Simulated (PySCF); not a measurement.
Gas-phase reaction: SiH₄ + 3 SiF₂ = 3 SiHF₂ + SiH

Energies from PySCF (xtb for GFN2), thermal terms from the rigid-rotor harmonic-oscillator model, ideal gas at 1 bar. † marks an energy on the PBE0/def2-TZVP geometry and frequencies; other levels use their own. MP2 and CCSD(T) freeze the core. Open shells (unrestricted): SiHF₂ (multiplicity 2), SiH (multiplicity 2, electronic degeneracy 4); the rest are closed-shell singlets. GFN2 has no spin-polarisation term. Spin-orbit splitting is ignored; it lowers the true energy and changes the entropy of SiH. B3LYP is the form with VWN-RPA correlation. SiHF₂: computed as isolated molecules; such fragments, hydroxides, amides, oligomers or adducts are transient or little studied in the gas. MP2 isn't extrapolated to the basis-set limit; its ΔH°(298 K) is 440.9 kJ in def2-SVP and 440.5 kJ in def2-TZVPP. CCSD(T) isn't extrapolated to the basis-set limit; its ΔH°(298 K) is 467.1 kJ in def2-SVP and 458.5 kJ in def2-TZVPP. The harmonic model lacks anharmonicity and excited electronic states, which grow with temperature; levels with a mode under 35 cm⁻¹ are left out.

```tsv
level	ΔE electronic, kJ	ΔH°(298 K), kJ	ΔS°(298 K), J/K	ΔG°(1200 K), kJ
B3LYP/def2-TZVP†	455	452	39	401
CCSD(T)/def2-SVP†	470	467	39	416
GFN2-xTB	465	462	48	398
MP2/def2-TZVPP†	444	441	39	389
PBE/def2-TZVP†	445	442	39	391
PBE0/def2-QZVP†	420	416	39	365
PBE0/def2-TZVP	419	416	39	365
```
ΔH° is lowest at PBE0/def2-TZVP and highest at CCSD(T)/def2-SVP†. No reference value is set beside these.
